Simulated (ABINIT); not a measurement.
A relaxation of cell and atoms of CdF2 (Fm-3m, 3 atoms in the cell) with ABINIT.

Method of the run: PBEsol, PAW (JTH v2.0 PBE PAW, files made for PBE) (plane waves; ABINIT).

The input file:

```
# CdF2, JTH v2.0 PBE PAW
pp_dirpath "./"
pseudos "Cd.GGA_PBE-JTH.xml, F.GGA_PBE-JTH.xml"
acell 3*1.0
rprim
        -0.0000000000    4.9797439227    4.9797439227
         4.9797439227   -0.0000000000    4.9797439227
         4.9797439227    4.9797439227   -0.0000000000
natom 3
ntypat 2
znucl 48 9
typat 1 2 2
xred
         0.0000000000    0.0000000000    0.0000000000
         0.2500000000    0.2500000000    0.2500000000
         0.7500000000    0.7500000000    0.7500000000
ecut 24 Ha
pawecutdg 48 Ha
ixc -116133
occopt 1
nband 16
kptopt 1
ngkpt 6 6 6
nshiftk 1
shiftk 0 0 0
nstep 60
tolvrs 1.0e-10
ionmov 3
ntime 40
tolmxf 2.0e-04
optcell 2
dilatmx 1.08
ecutsm 0.5
prtwf 0
prtden 0
enunit 2
```

Output (repeated stretches shortened):

```
--- !BeginCycle
solver: {iscf: 17, nstep: 60, nline: 4, wfoptalg: 10, }
tolerances: {tolvrs: 1.00E-10, }
...

     iter   Etot(hartree)      deltaE(h)  residm     nres2
 ETOT  1  -96.102123927499    -9.610E+01 2.689E-01 2.296E+01
 ETOT  2  -96.259853371972    -1.577E-01 1.816E-01 6.999E+00
 ETOT  3  -96.256686810585     3.167E-03 1.297E-01 8.175E-01
 ETOT  4  -96.257107453250    -4.206E-04 2.150E-02 3.264E-01
 ETOT  5  -96.258165759822    -1.058E-03 1.621E-02 9.798E-03
   [... 4 lines left out ...]
 ETOT 10  -96.258191055288    -8.516E-09 2.642E-03 8.453E-09
 ETOT 11  -96.258191055765    -4.773E-10 1.264E-02 1.124E-08
 ETOT 12  -96.258191055754     1.145E-11 2.705E-03 1.828E-10
 ETOT 13  -96.258191055755    -1.066E-12 1.053E-02 1.468E-11
 At SCF step   13       nres2   =  1.47E-11 < tolvrs=  1.00E-10 =>converged.

 Cartesian components of stress tensor (hartree/bohr^3)
  sigma(1 1)= -2.77749025E-04  sigma(3 2)=  0.00000000E+00
  sigma(2 2)= -2.77749025E-04  sigma(3 1)=  0.00000000E+00
  sigma(3 3)= -2.77749025E-04  sigma(2 1)=  0.00000000E+00

 ----iterations are completed or convergence reached----

 reduced coordinates (array xred) for    3 atoms
       0.000000000000     -0.000000000000      0.000000000000
       0.250000000000      0.250000000000      0.250000000000
       0.750000000000      0.750000000000      0.750000000000
 cartesian forces (eV/Angstrom) at end:
    1     -0.00000000000000    -0.00000000000000    -0.00000000000000
    2     -0.00000000000000    -0.00000000000000    -0.00000000000000
   [... lines left out ...]
 Fermi (or HOMO) energy (hartree) =   0.04459   Average Vxc (hartree)=  -0.37651
 Fermi (or HOMO) energy (eV) =   1.21339   Average Vxc (eV)= -10.24533
   [... lines left out ...]
local_psp           : -7.51031632096952E+01
total_energy        : -9.62603209296388E+01
total_energy_eV     : -2.61937654330319E+03
...

-Cartesian components of stress tensor (GPa)         [Pressure=  9.8617E-03 GPa]
- sigma(1 1)= -9.86170875E-03  sigma(3 2)=  0.00000000E+00
- sigma(2 2)= -9.86170875E-03  sigma(3 1)=  0.00000000E+00
- sigma(3 3)= -9.86170875E-03  sigma(2 1)=  0.00000000E+00

 Calculation completed.
```

The run converged. 

Summary of the result:
| Property | Value |
|---|---|
| Free energy E − TS | -2619.38 eV |
| Top of the valence band (on the code's own zero) | 1.21 eV |
| Gap on the k-point mesh | 2.93 eV |
| Pressure | 0.01 GPa |
| Final cell | a = b = c = 3.8071 Å, α = β = γ = 60.00° |
| Final volume per atom | 13.01 Å³ |
| Relaxation steps | 4 |

The starting cell comes from a database of computed structures (which also holds hypothetical and non-ambient phases and stackings), without a prior relaxation at this level. Its lattice was rescaled by a random factor within 2.5 % of one. The potentials were made for another functional than the one used. The relaxation keeps the symmetry of its start, so its end need not be a minimum.

These are the values that this program gave, and no reference: the one-centre exchange-correlation terms come from a truncated expansion.

Cost on one core of a shared machine: roughly 2 min.
